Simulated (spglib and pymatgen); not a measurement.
Space group P-62m (No. 189); a = 7.4929 Å, b = 7.4929 Å, c = 4.5635 Å, α = 90.00°, β = 90.00°, γ = 120.00°

```
atom  site  symmetry       x       y       z
----  ----  --------  ------  ------  ------
Pr      3f       m2m  0.0000  0.4219  0.0000
Mg      3g       m2m  0.2424  0.2424  0.5000
Ga      2d      -6..  0.3333  0.6667  0.5000
Ga      1a      -62m  0.0000  0.0000  0.0000
```

Question: What layers does a cut along (001) meet, and what is the surface unit cell?

Answer: Surface mesh 7.493 Å × 7.493 Å, angle 120.0°, area 48.62 Å². The stacking repeats (up to a lateral shift) every 4.563 Å. Layers (atoms within 0.1 Å grouped), per mesh:

| layer | height (Å) | atoms | gap to next (Å) |
|---|---|---|---|
| 1 | 0.00 | Ga2 Mg3 | 2.28 |
| 2 | 2.28 | Ga Pr3 | 2.28 |

Coordinates from mp-7239 of the Materials Project (computed, not measured). (spglib and pymatgen; tolerance 0.01 Å.)
